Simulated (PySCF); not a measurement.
## Computed properties of AlClH₂S, SMILES [SH][AlH][Cl]

AlClH2S, SMILES [Cl][AlH][SH]. Geometry: PBE0-D3(BJ)/def2-TZVP. The values are those of a single conformer. All values are computed for the isolated molecule unless a solvent is named; none is compared with measurement here.

**Structure.** The optimised structure has Cs symmetry. All 9 harmonic modes at PBE0-D3(BJ)/def2-TZVP (PySCF) are real, so it is a minimum. With heavy atoms numbered as in [AlH:1]([Cl:2])[SH:4], the shortest bond between them is Al1–Cl2 at 2.094 Å and the longest Al1–S4 at 2.170 Å.

**Vibrations.** The strongest infrared lines (harmonic, unscaled, degenerate partners summed) lie at 715 cm⁻¹ (173 km/mol, H 79 %, Al 14 %), 1995 cm⁻¹ (134 km/mol, H 96 %), 577 cm⁻¹ (108 km/mol, H 82 %, Al 16 %). The softest mode is at 148 cm⁻¹ and the zero-point energy is 11.3 kcal/mol.

**Electronic structure.** CAM-B3LYP/def2-TZVPD (PySCF) places the frontier levels at -9.39 and -0.36 eV, a gap of 9.03 eV, and gives a dipole moment of 0.34 D and a mean polarisability of 61.7 bohr³.

**Excitations.** TDDFT-CAM-B3LYP/def2-SVPD (PySCF) has S1 at 6.07 eV (204 nm, f = 0.062, bright); the most intense of the 10 singlets computed lies at 7.39 eV (f = 0.21). T1 (TDA) is at 5.28 eV. No vertical singlet excitation falls in the visible range (under 3.1 eV).

**NMR.** GIAO shifts at PBE0/pcSseg-2 (PySCF) (non-relativistic, atoms alike by connectivity averaged): ¹H from 1.4 to 5.4 ppm against TMS. Without spin–orbit terms, shifts of atoms bonded to Cl or Br come out too high.
